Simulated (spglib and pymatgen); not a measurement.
BaCe2FeS5: one structure

Space group I4/mcm (No. 140); a = b = 7.8089 Å, c = 13.4115 Å, α = β = γ = 90.00°

```
atom  site  symmetry       x       y       z
----  ----  --------  ------  ------  ------
Ba      4a       422  0.0000  0.0000  0.2500
Ce      8h      m.2m  0.3392  0.1608  0.0000
Fe      4b      -42m  0.0000  0.5000  0.2500
S      16l       ..m  0.1495  0.3505  0.1349
S       4c     4/m..  0.0000  0.0000  0.0000
```

Compute the powder pattern for Cu Kα radiation (λ = 1.54184 Å).

Simulated powder pattern, Cu Kα, λ = 1.54184 Å (kinematic, ideal powder, no thermal factors, no anomalous dispersion; the 30 strongest lines at most, above 1 %, up to 2θ = 90°):

```
2θ (°)  d (Å)  I/Imax (%)       hkl
------  -----  ----------  --------
13.20   6.706          12     (002)
20.84   4.263          20     (112)
26.37   3.380          38     (211)
26.41   3.374          73     (202)
26.59   3.353          33     (004)
32.43   2.761          24     (220)
32.54   2.752         100     (213)
35.28   2.544         9.6     (204)
36.38   2.469          45     (310)
42.41   2.131          19     (224)
42.50   2.127          35     (215)
45.63   1.988          15     (314)
46.83   1.940          18     (206)
48.55   1.875         7.6     (411)
48.57   1.874          19     (402)
51.49   1.775          14     (332)
52.40   1.746          16     (420)
52.47   1.744          16     (413)
54.76   1.676          12     (008)
59.71   1.549          14     (424)
59.77   1.547         8.6     (415)
63.24   1.470          11     (406)
65.72   1.421         9.5     (336)
67.53   1.387          13     (318)
67.96   1.379          15     (523)
72.65   1.301         9.5     (600)
74.36   1.276         8.6     (525)
78.90   1.213         6.8     (604)
79.21   1.209         8.9     (428)
84.09   1.151         7.1  (2 1 11)
```

Structure: Materials Project mp-16532, relaxed with DFT. Analysis: spglib and pymatgen, 0.01 Å.
